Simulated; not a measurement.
# 2H-HfI2 monolayer in a perpendicular field, part 2 of 2

Wanted: the out-of-plane response of the 2H-HfI2 monolayer. A positive field points along +c.

Plane-wave DFT, PBE-D3(BJ), built-in PAW (set soft_1); PAW set soft_1.

So far. Step 2 (Relaxation): The lattice constant a goes from 4.049 to 3.720 Å.

### Step 3. Single point, field 0

A sawtooth potential applies the field, turning back in the middle of the vacuum. With the dipole correction the typed value is the field outside the slab. The induced dipole is small, so the SCF threshold is tight.

The cell differs from the one that the last finished run ended in (c 38.988 → 21.903 Å).

Input file input.yaml:

```yaml
crystal:
  lattice:
    - [3.7195544841, 0.0, 0.0]
    - [-1.8597772421, 3.221228674, 0.0]
    - [0.0, 0.0, 21.9033703004]
  atoms:
    - { symbol: I, position: [0.3333333333, 0.6666666667, 0.4108956693] }
    - { symbol: Hf, position: [0.0, 0.0, 0.5] }
    - { symbol: I, position: [0.3333333333, 0.6666666667, 0.5891043307] }
kpoints:
  mp_grid: { grid: [12, 12, 1] }
  band_path:
    path: [[0, 0, 0], [0.5, 0, 0], [0.33333333, 0.33333333, 0], [0, 0, 0]]
    npoints: 16
hamiltonian:
  xc: pbe
  dispersion: d3bj
  pseudopotentials: { kind: paw, paw: { folder: soft_1 } }
scf:
  occupations: { method: fermi_dirac, width: 0.02585 }
  convergence: { dr2_threshold: 1.0e-10 }
efield:
  axis: 3
  dipole_correction: true
  ramp_position: 0.97
  ramp_width: 0.06
  amplitude: 0
output:
  dos: { projected: true, e_range: [-6, 5] }
  write_potential: true
  write_density: true
  volumetric_format: npy
  elf: true
```

Command:

```
$ dft run input.yaml --threads 2 --pin off --max-ram 3072MiB --backend cpu --events-out ev --progress --plain --runs-dir out
```

Numbers of over 12 decimals in the logs are rounded to 6 here.

The program printed:

```text
[...]
Crystal: 3 atoms, lattice volume = 262.436 Å³
Basis set: ecut = 420 eV, 5149 PW (Γ)
Bands: 36, of which v1, the nominal top of the filled ones, is band 30 counted from 1 (29 counted from 0)
Symmetry: 6 space group operations
k-points: 19 of 144 (time reversal used)
[...]
SCF iter   1: F=—  HF=-30751.465763 eV  |F-HF|=—  |Δ(HF+E_count)|=         —  Δρ=1.29e-2  dr2=1.92e0  ethr=3.07e-3  p=0.000 e·Å  D=5.89e-14 V/Å  ΔV_dip=-0.00 eV  dr2_dipole=2.80e-10  V_vac-E_F(+/−)=4.23/4.23 eV  ⟨swp⟩=1.0  Hψ=4334  notcnv=0
efield: sawtooth ramp at fractional position 0.9700 (set: `efield.ramp_position`, or a place that a band, a saddle search or an elastic batch's reference lends), width 0.0600; the density the first Hamiltonian is built on has a dipole p = 0.000 e·Å; the dipole correction subtracts the counter field D = 5.89e-14 V/Å, which shifts the + side's vacuum level by -0.00 eV against the − side's; the planar-averaged density in the ramp window peaks in size at 5.1e-6 e/Å³
[...]
SCF iter   2: F=—  HF=-30751.190191 eV  |F-HF|=—  |Δ(HF+E_count)|=   2.76e-1  Δρ=8.23e-3  dr2=3.77e-1  ethr=3.07e-3  p=-0.000 e·Å  D=-8.14e-6 V/Å  ΔV_dip=0.00 eV  dr2_dipole=2.31e-11  V_vac-E_F(+/−)=2.66/2.66 eV  ⟨swp⟩=4.1  Hψ=1372  notcnv=0  defer=7
[...]
SCF iter  12: F=-30751.130970 eV  HF=-30751.130970 eV  |F-HF|=1.02e-10  |Δ(HF+E_count)|=  4.22e-10  Δρ=1.55e-7  dr2=9.94e-11  ethr=1.00e-12  p=-0.000 e·Å  D=-2.50e-7 V/Å  ΔV_dip=0.00 eV  dr2_dipole=1.79e-12  V_vac-E_F(+/−)=2.84/2.84 eV  ⟨swp⟩=12.3  Hψ=2691  notcnv=0
SCF 1 converged in 12 iterations: F = -30751.130970 eV  dr2 = 9.94e-11
[...]
NSCF: frozen V_eff on 49 k-points
efield: sawtooth ramp at fractional position 0.9700 (kept from the solve that this one continues, or follows in the run), width 0.0600; the density the first Hamiltonian is built on has a dipole p = -0.000 e·Å; the dipole correction subtracts the counter field D = -2.50e-7 V/Å, which shifts the + side's vacuum level by +0.00 eV against the − side's; the planar-averaged density in the ramp window peaks in size at 4.7e-6 e/Å³
[...]
SCF converged after 12 iterations
Free energy (F): -30751.130970 eV
[...]
Internal energy: -30751.130970 eV  (E = F + TS)
E sigma→0 (E₀):  -30751.130970 eV
Entropy (-TS):   -0.000000 eV (-0.000 meV/atom)
Fermi energy:    2.493268 eV
Dipole field:    D = 0.000001 V/Å  (p = 0.000002 e·Å, saw-weighted, corrected)
Work function:   Φ+ = 2.8372 eV   Φ− = 2.8373 eV
Levels:          The Fermi level and band energies are counted from a zero that moves with the ramp; work functions are not
[...]
--- Band table (eV; the first three rows and the last of 19) ---
  k-point 0: bands = [... 26 lower, -0.8387, -0.4609, -0.4609, 1.4015, 3.5057, 3.5057, 3.7691, 3.7691, ... 2 higher]
  k-point 1: bands = [... 26 lower, -0.8516, -0.7769, -0.5921, 1.4334, 3.2894, 3.5207, 3.7036, 3.9083, ... 2 higher]
  k-point 2: bands = [... 26 lower, -1.4995, -0.9084, -0.8968, 1.4350, 3.0110, 3.6166, 3.6962, 4.2263, ... 2 higher]
  k-point 18: bands = [... 26 lower, -3.1102, -3.0100, -2.0200, 2.1288, 3.7515, 3.8203, 4.6979, 4.8719, ... 2 higher]
```

The job ended after 23 s (2 threads of Arm Neoverse V1, shared host; peak memory 0.6 GiB).

Numbers from this step:

```yaml
dipole_along_the_normal: 1.92e-6 e·Å
gap_along_the_path: 0.7446 eV
smallest_direct_gap_along_the_path: 1.442 eV
ionisation_energy_upper_face: 3.202 eV
electron_affinity_upper_face: 2.457 eV
gap_the_smaller_of_path_and_mesh: 0.7446 eV
```

Running mean over a fixed 2.8 Å (it still follows the layers) of the planar mean; the ramp of the sawtooth is left out. The electron's electrostatic potential energy less the Fermi level by z:

| z (Å) | electron's electrostatic potential energy less the Fermi level (eV) |
| --- | --- |
| 2.92 | 2.84 |
| 3.36 | 2.84 |
| 3.80 | 2.84 |
| 4.23 | 2.84 |
| 4.67 | 2.84 |
| 5.11 | 2.83 |
| 5.55 | 2.82 |
| 5.99 | 2.77 |
| 6.42 | 2.59 |
| 6.86 | 1.94 |
| 7.30 | 0.282 |
| 7.74 | -1.64 |
| 8.18 | -3.56 |
| 8.62 | -5.00 |
| 9.05 | -6.27 |
| 9.49 | -7.69 |
| 9.93 | -8.20 |
| 10.37 | -7.87 |
| 10.81 | -7.22 |
| 11.10 | -7.22 |
| 11.54 | -7.87 |
| 11.97 | -8.20 |
| 12.41 | -7.69 |
| 12.85 | -6.27 |
| 13.29 | -5.00 |
| 13.73 | -3.56 |
| 14.16 | -1.64 |
| 14.60 | 0.283 |
| 15.04 | 1.94 |
| 15.48 | 2.59 |
| 15.92 | 2.77 |
| 16.35 | 2.82 |
| 16.79 | 2.83 |
| 17.23 | 2.84 |
| 17.67 | 2.84 |
| 18.11 | 2.84 |
| 18.54 | 2.84 |
| 18.98 | 2.84 |

The density of states has structure finer than the step of the table below, so its rows give means over 0.2 eV, whole bins alone (the curve runs from -6 to 2.02 eV). Peaks (eV: height): -5.67: 6.47, -4.84: 6.48, -4.57: 7.64, -1.07: 9.10, 0.42: 3.69, 1.20: 12.9, 1.53: 6.62.

Table of density of states by energy, zero at the Fermi level of the run, which the smearing sets inside the gap; means over each step:

| energy (eV) | density of states (states/eV a cell) |
| --- | --- |
| -5.8 | 4.00 |
| -5.6 | 3.59 |
| -5.4 | 2.10 |
| -5.2 | 1.97 |
| -5.0 | 2.38 |
| -4.8 | 3.59 |
| -4.6 | 5.46 |
| -4.4 | 4.68 |
| -4.2 | 3.02 |
| -4.0 | 2.72 |
| -3.8 | 2.93 |
| -3.6 | 2.65 |
| -3.4 | 2.01 |
| -3.2 | 0.722 |
| -3.0 | 0.289 |
| -2.8 | 0 |
| -2.6 | 0 |
| -2.4 | 0 |
| -2.2 | 0 |
| -2.0 | 0 |
| -1.8 | 0 |
| -1.6 | 0.609 |
| -1.4 | 1.87 |
| -1.2 | 2.73 |
| -1.0 | 3.08 |
| -0.8 | 0.724 |
| -0.6 | 0.545 |
| -0.4 | 0.119 |
| -0.2 | 0 |
| 0.0 | 0 |
| 0.2 | 0 |
| 0.4 | 1.32 |
| 0.6 | 2.32 |
| 0.8 | 1.46 |
| 1.0 | 2.24 |
| 1.2 | 5.51 |
| 1.4 | 5.76 |
| 1.6 | 4.98 |
| 1.8 | 2.83 |

Projected DOS per atom over height of the atomic layer and energy from the Fermi level. Layers: I Hf I from below.

Values in states/eV, 22 rows by 3 columns, each cell a mean:
```
0.26 1.86 0.26
0.51 3.88 0.51
0.34 2.51 0.34
0.18 1.13 0.18
0.12 0.69 0.12
0.00 0.00 0.00
0.01 0.10 0.01
0.03 0.56 0.03
0.19 2.66 0.19
0.09 1.22 0.09
0.00 0.00 0.00
0.00 0.00 0.00
0.00 0.00 0.00
0.06 0.03 0.06
0.54 0.26 0.54
1.15 0.38 1.15
1.20 0.35 1.20
1.94 0.61 1.94
1.75 0.60 1.75
0.93 0.34 0.93
0.94 0.33 0.94
1.65 0.70 1.65
```
Columns: height of the atomic layer (Å) from 9 to 12.9; rows upwards: energy from the Fermi level (eV) from -5.96 to 1.96.

The electronic bands at the labelled points (eV, zero at the Fermi level of the run, which the smearing sets inside the gap):

| point | band 27 | band 28 | band 29 | band 30 | band 31 | band 32 | band 33 | band 34 |
| --- | --- | --- | --- | --- | --- | --- | --- | --- |
| Γ | -3.33 | -2.95 | -2.95 | -1.09 | 1.01 | 1.01 | 1.28 | 1.28 |
| halfway | -4.50 | -3.77 | -3.47 | -1.24 | 0.58 | 1.33 | 1.38 | 2.05 |
| M | -4.52 | -4.35 | -3.68 | -1.61 | 1.11 | 1.70 | 2.41 | 2.47 |
| halfway | -4.98 | -4.83 | -4.50 | -0.99 | 1.59 | 1.62 | 2.23 | 2.40 |
| K | -5.60 | -5.50 | -4.51 | -0.36 | 1.26 | 1.33 | 2.20 | 2.38 |
| halfway | -4.77 | -4.01 | -3.97 | -1.07 | 0.41 | 1.41 | 1.70 | 2.21 |
| Γ | -3.33 | -2.95 | -2.95 | -1.09 | 1.01 | 1.01 | 1.28 | 1.28 |

ELF in the ca plane at fractional y = 0.667, with atoms of I within 0.2 Å of it. It is the smooth field of the valence electrons, not physical close to the nuclei.

Values, 6 rows by 16 columns, each cell a mean:
```
0.00 0.00 0.00 0.00 0.00 0.04 0.18 0.27 0.14 0.19 0.22 0.24 0.08 0.01 0.00 0.00
0.00 0.00 0.00 0.00 0.01 0.10 0.36 0.44 0.18 0.17 0.36 0.43 0.20 0.02 0.00 0.00
0.00 0.00 0.00 0.00 0.05 0.47 0.70 0.57 0.43 0.25 0.60 0.62 0.65 0.15 0.01 0.00
0.00 0.00 0.00 0.00 0.11 0.64 0.56 0.33 0.46 0.31 0.41 0.40 0.75 0.27 0.01 0.00
0.00 0.00 0.00 0.00 0.10 0.61 0.60 0.35 0.47 0.31 0.45 0.43 0.74 0.25 0.01 0.00
0.00 0.00 0.00 0.00 0.03 0.36 0.69 0.65 0.36 0.21 0.62 0.67 0.54 0.10 0.00 0.00
```
Columns run along c (16.0 Å, from fractional 0.09 to 0.82 of the cell), rows up along a (3.7 Å). Atoms in or near the plane, at fractional coordinates: I at (0.41, 0.33), I at (0.59, 0.33).

Valence density in the ca plane at fractional y = 0.667, with atoms of I within 0.2 Å of it. It is the smooth field of the valence electrons, not physical close to the nuclei.

Values in units of 1e0 e/Å³, 6 rows by 16 columns, each cell a mean:
```
0.0 0.0 0.0 0.0 0.0 0.0 0.1 0.1 0.2 0.3 0.1 0.1 0.0 0.0 0.0 0.0
0.0 0.0 0.0 0.0 0.0 0.0 0.1 0.2 0.2 0.3 0.2 0.2 0.0 0.0 0.0 0.0
0.0 0.0 0.0 0.0 0.0 0.0 0.6 1.4 0.3 0.2 0.9 1.2 0.1 0.0 0.0 0.0
0.0 0.0 0.0 0.0 0.0 0.1 3.1 8.3 0.4 0.2 4.4 7.1 0.3 0.0 0.0 0.0
0.0 0.0 0.0 0.0 0.0 0.1 2.2 6.0 0.4 0.2 3.2 5.1 0.2 0.0 0.0 0.0
0.0 0.0 0.0 0.0 0.0 0.0 0.3 0.6 0.2 0.2 0.5 0.5 0.1 0.0 0.0 0.0
```
Columns run along c (16.0 Å, from fractional 0.09 to 0.82 of the cell), rows up along a (3.7 Å). Atoms in or near the plane, at fractional coordinates: I at (0.41, 0.33), I at (0.59, 0.33).

Electrostatic potential energy in the ca plane at fractional y = 0.667, with atoms of I within 0.2 Å of it. With pseudopotentials it is smooth inside the atoms' cores, unlike the true potential.

Ten even steps from '0' (-36 eV) to '9' (5 eV), each cell a mean:
```
99999999999999999999998876789999999999999999
99999999999999999999998766789999999999999999
99999999999999999999998877788989999999999999
99999999999999999875678888888656899999999999
99999999999999999620027899885000489999999999
99999999999999998304404899971152069999999999
99999999999999998218703899860385059999999999
99999999999999998403204899971141169999999999
99999999999999999730037888885101589999999999
99999999999999999987788888888777899999999999
```
Columns run along c (16.0 Å, from fractional 0.09 to 0.82 of the cell; values clipped at the 3rd and 97th percentile), rows up along a (3.7 Å). Atoms in or near the plane, at fractional coordinates: I at (0.41, 0.33), I at (0.59, 0.33).

The gap is 0.74 eV, with the valence edge 3.20 eV and the conduction edge 2.46 eV under the upper vacuum level. Spin-orbit coupling, left out in this run, matters for the bands of elements this heavy.

### Step 4. Single point, field 0.1 V/Å

Changes to input.yaml since step 3:

```diff
@@ -24,7 +24,6 @@
   dipole_correction: true
-  ramp_position: 0.97
-  ramp_width: 0.06
-  amplitude: 0
+  ramp_position: 0.9585
+  ramp_width: 0.0831
+  amplitude: 0.1
 output:
-  dos: { projected: true, e_range: [-6, 5] }
   write_potential: true
@@ -32,2 +31 @@
   volumetric_format: npy
-  elf: true
```

The program printed:

```text
[...]
Crystal: 3 atoms, lattice volume = 262.436 Å³
Basis set: ecut = 420 eV, 5149 PW (Γ)
Bands: 36, of which v1, the nominal top of the filled ones, is band 30 counted from 1 (29 counted from 0)
Symmetry: 6 space group operations
k-points: 19 of 144 (time reversal used)
[...]
k-point 0: bands = [... 26 lower, -0.8400, -0.4614, -0.4614, 1.4004, 3.5048, 3.5048, 3.7682, 3.7682, ... 2 higher]
  k-point 1: bands = [... 26 lower, -0.8531, -0.7774, -0.5924, 1.4323, 3.2875, 3.5197, 3.7019, 3.9074, ... 2 higher]
  k-point 2: bands = [... 26 lower, -1.5001, -0.9177, -0.8893, 1.4340, 3.0091, 3.6157, 3.6945, 4.2254, ... 2 higher]
  k-point 18: bands = [... 26 lower, -3.1108, -3.0112, -2.0205, 2.1278, 3.7505, 3.8193, 4.6968, 4.8705, ... 2 higher]
[key lines of the parts left out:]
SCF converged after 12 iterations
Free energy (F): -30751.133049 eV
Fermi energy:    2.491976 eV
Dipole field:    D = 0.028676 V/Å  (p = 0.041589 e·Å, saw-weighted, corrected)
```

Wall time 23 s (2 threads); peak memory 0.53 GiB; 45 s of CPU time.

The dipole is 0.0416 e·Å, and the gap 0.744 eV.

### Step 5. Single point, field -0.1 V/Å

Changes to input.yaml since step 4:

```diff
@@ -26,3 +26,3 @@
   ramp_width: 0.0831
-  amplitude: 0.1
+  amplitude: -0.1
 output:
```

The program printed:

```text
[...]
Crystal: 3 atoms, lattice volume = 262.436 Å³
Basis set: ecut = 420 eV, 5149 PW (Γ)
Bands: 36, of which v1, the nominal top of the filled ones, is band 30 counted from 1 (29 counted from 0)
Symmetry: 6 space group operations
k-points: 19 of 144 (time reversal used)
[...]
k-point 0: bands = [... 26 lower, -0.8399, -0.4612, -0.4612, 1.4005, 3.5049, 3.5049, 3.7684, 3.7684, ... 2 higher]
  k-point 1: bands = [... 26 lower, -0.8530, -0.7773, -0.5922, 1.4325, 3.2876, 3.5199, 3.7021, 3.9075, ... 2 higher]
  k-point 2: bands = [... 26 lower, -1.5000, -0.9176, -0.8891, 1.4342, 3.0092, 3.6158, 3.6946, 4.2256, ... 2 higher]
  k-point 18: bands = [... 26 lower, -3.1107, -3.0111, -2.0204, 2.1280, 3.7507, 3.8195, 4.6970, 4.8707, ... 2 higher]
[key lines of the parts left out:]
SCF converged after 12 iterations
Free energy (F): -30751.133049 eV
Fermi energy:    2.492132 eV
Dipole field:    D = -0.028676 V/Å  (p = -0.041589 e·Å, saw-weighted, corrected)
```

Wall time 23 s (2 threads); peak memory 0.53 GiB.

The dipole is -0.0416 e·Å, and the gap 0.744 eV.

### Step 6. Response, atoms held

This step: plane-wave DFT, PBE-D3(BJ), built-in PAW (set soft_1); response to a field along the normal, atoms held; PAW set soft_1.

The dipoles give the slope, and the difference of two potentials shows where the field is screened.

This step gave:

```
equivalent conductor thickness p/(ε₀AE) : 6.281 Å
distance between the outer atoms        : 3.903 Å
```

The dipole of the cell by applied field:

| applied field (V/Å) | dipole of the cell (e·Å) |
| --- | --- |
| -0.1000 | -0.0416 |
| 0.0000 | 1.9e-6 |
| 0.1000 | 0.0416 |

Local field over the applied field, running mean. From the potentials at -0.1 and 0.1 V/Å; running mean over 2.5 Å. Table of local field over applied field by z:

| z (Å) | local field over applied field |
| --- | --- |
| 4.09 | 0.998 |
| 4.53 | 0.996 |
| 4.82 | 0.993 |
| 5.26 | 0.984 |
| 5.55 | 0.973 |
| 5.99 | 0.943 |
| 6.28 | 0.907 |
| 6.72 | 0.820 |
| 7.01 | 0.738 |
| 7.45 | 0.594 |
| 7.74 | 0.493 |
| 8.18 | 0.341 |
| 8.47 | 0.249 |
| 8.91 | 0.144 |
| 9.35 | 0.0898 |
| 9.64 | 0.0751 |
| 10.08 | 0.0709 |
| 10.37 | 0.0775 |
| 10.81 | 0.0870 |
| 11.10 | 0.0870 |
| 11.54 | 0.0775 |
| 11.83 | 0.0709 |
| 12.27 | 0.0751 |
| 12.56 | 0.0898 |
| 13.00 | 0.144 |
| 13.43 | 0.249 |
| 13.73 | 0.341 |
| 14.16 | 0.493 |
| 14.46 | 0.594 |
| 14.89 | 0.738 |
| 15.19 | 0.820 |
| 15.62 | 0.907 |
| 15.92 | 0.943 |
| 16.35 | 0.973 |
| 16.65 | 0.984 |
| 17.08 | 0.993 |
| 17.38 | 0.996 |
| 17.81 | 0.998 |

Electrons, planar mean, per unit field. The induced electron density by z:

z (Å), induced electron density (e/Å³ per V/Å) and a bar from the least value:
```
     4.09    0.00001 ###############
     4.53    0.00002 ###############
     4.82    0.00003 ###############
     5.26    0.00008 ###############
     5.55    0.00013 ################
     5.99    0.00028 ################
     6.28    0.00046 #################
     6.72    0.00097 ###################
     7.01    0.00155 ######################
     7.45    0.00276 ###########################
     7.74    0.00338 ##############################
     8.18    0.00253 ##########################
     8.47    0.00128 #####################
     8.91    0.00098 ###################
     9.35    0.00008 ###############
     9.64   -0.00029 ##############
    10.08   -0.00088 ###########
    10.37   -0.00022 ##############
    10.81    0.00032 ################
    11.10   -0.00032 ##############
    11.54    0.00022 ################
    11.83    0.00088 ###################
    12.27    0.00029 ################
    12.56   -0.00008 ###############
    13.00   -0.00098 ###########
    13.43   -0.00128 #########
    13.73   -0.00253 ####
    14.16   -0.00338 
    14.46   -0.00276 ###
    14.89   -0.00155 ########
    15.19   -0.00097 ###########
    15.62   -0.00046 #############
    15.92   -0.00028 ##############
    16.35   -0.00013 ##############
    16.65   -0.00008 ###############
    17.08   -0.00003 ###############
    17.38   -0.00002 ###############
    17.81   -0.00001 ###############
```

The smaller of the gaps on the path and on the k-mesh, counted as 0 under 0.03 eV. The gap stays at 0.744 eV for applied field from -0.1 to 0.1 V/Å.

By hand: between -0.1 and 0.1 V/Å the dipole changes by 0.08318 e·Å, a slope of 0.4159 e·Å²/V. A perfect conductor of thickness t has p = ε₀AEt, so t = 180.95 × 0.4159 / 11.982 = 6.28 Å (e/ε₀ = 180.95 V·Å, A in Å²).

The induced dipole is that of a conductor 6.28 Å thick.

### Step 7. Summary of results

```
gap without field                          : 0.745 eV
ionisation energy, upper face              : 3.20 eV
electron affinity, upper face              : 2.46 eV
equivalent conductor thickness, atoms held : 6.28 Å
```

**Reading.** The induced dipole equals that of a perfect conductor 6.28 Å thick, while the outer atoms lie 3.90 Å apart; an out-of-plane ε follows only once a thickness t is chosen, by 1 − 1/ε = 6.28 Å / t. The gap stays within 0.01 eV of 0.74 eV over the fields run, up to 0.1 V/Å in size. Semilocal functionals give gaps that are too small, and excitons are not included. Spin-orbit coupling is left out, which matters for the bands of elements this heavy.

[Logs are printed without paths, hosts, clocks, repeated set-up lines and the standing remarks that a program may print on its own settings, such as how far it seeks lower states.]

[Hosts, paths, dates, database ids (printed as entryN), source tags and the programs' standing remarks are cut or masked in the printed files.]

[Maps of the electrostatic potential energy from the program leave out the sawtooth potential of an applied field or a dipole correction, so their vacuum need not be flat; planar profiles and work functions include it.]

[The density of states shown here was stored with 400 of the rows of the run's finer table, so its peaks can read low, often by over a quarter, or be missed, and its means over a window can be off by a tenth or more.]
